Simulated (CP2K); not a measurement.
The O K edge of formylacetaldehyde was computed by TDDFT (CP2K XAS_TDP, aug-cc-pVDZ, TDA) at these levels: PBEh(45%), PBEh(45%) + GW2X and PBEh(60%). The first three lines of O1 (bonded to C) with a strength over 0.0015, energy in eV and strength:

```csv
run,first,second,third
1,531.97 (0.052),540.06 (0.002),540.43 (0.008)
2,526.42 (0.047),533.56 (0.004),534.41 (0.002)
3,531.45 (0.046),538.59 (0.004),539.44 (0.002)
```

**Question.** Which run is which?

Run 1: PBEh(60%) (60 % exact exchange). Run 2: PBEh(45%) (45 % exact exchange). Run 3: PBEh(45%) + GW2X (45 % exact exchange). Self-interaction lifts the core level, so the uncorrected lines rise with the share of exact exchange. The GW2X run keeps the spacings of its parent: 7.14 eV between the first two lines in run 3, 7.14 eV in run 2. Its shift is +5.03 eV, since the Kohn–Sham level at this share of exchange lies that far above the quasiparticle level.

Measured cost of this study's runs, whether or not they are used above (CP2K, core-level spectrum, C3H4O2, 9 atoms, basis aug-cc-pVDZ), all on 2 threads of Arm Neoverse V1, shared host:

| level | runs | wall time |
| --- | --- | --- |
| PBEh(45%), all-electron | 2 | 17 to 66 s each |
| PBEh(60%), all-electron | 1 | 64 s |

[Banner, clock and machine lines of the logs are left out without a mark of their own.]

[Logs are printed without paths, hosts, clocks, repeated set-up lines and the standing remarks that a program may print on its own settings, such as how far it seeks lower states.]

[Hosts, paths, dates, database ids (printed as entryN), source tags and the programs' standing remarks are cut or masked in the printed files.]
